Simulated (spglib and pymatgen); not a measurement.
# BaTiO₃ in C222₁

```cif
data_Ba12O36Ti12
_chemical_formula_sum 'Ba12 Ti12 O36'
_space_group_name_H-M_alt 'C2221'
_space_group_IT_number 20
_space_group_name_Hall 'C 2c 2'
_cell_length_a 5.77680
_cell_length_b 9.95045
_cell_length_c 14.01903
_cell_angle_alpha 90.000
_cell_angle_beta 90.000
_cell_angle_gamma 90.000
loop_
_atom_site_label
_atom_site_type_symbol
_atom_site_symmetry_multiplicity
_atom_site_Wyckoff_symbol
_atom_site_fract_x
_atom_site_fract_y
_atom_site_fract_z
_atom_site_occupancy
Ba1 Ba 8 c 0.48704 0.16597 0.09629 1
Ba2 Ba 4 b 0.00000 0.00076 0.75000 1
Ti1 Ti 8 c 0.02088 0.33182 0.34613 1
Ti2 Ti 4 a 0.97582 0.00000 0.00000 1
O1 O 8 c 0.00109 0.16479 0.41986 1
O2 O 8 c 0.25223 0.41802 0.08059 1
O3 O 8 c 0.22377 0.25640 0.25268 1
O4 O 8 c 0.25157 0.41599 0.41921 1
O5 O 4 b 0.00000 0.47946 0.25000 1
```

Q: How many optical modes are there at Γ, of which symmetry, and which show in IR and Raman spectra?

A: Point group 222, 30 atoms in the primitive cell, 90 modes. Γ = 21A + 24B1 + 22B2 + 23B3. Acoustic: B1 + B2 + B3. IR active: 23B1 + 21B2 + 22B3. Raman active: 21A + 23B1 + 21B2 + 22B3. Silent: none. (Labels as in phonopy's character tables, standard setting.)

Structure: Materials Project mp-558125, relaxed with DFT. Worked out with spglib and pymatgen to 0.01 Å.
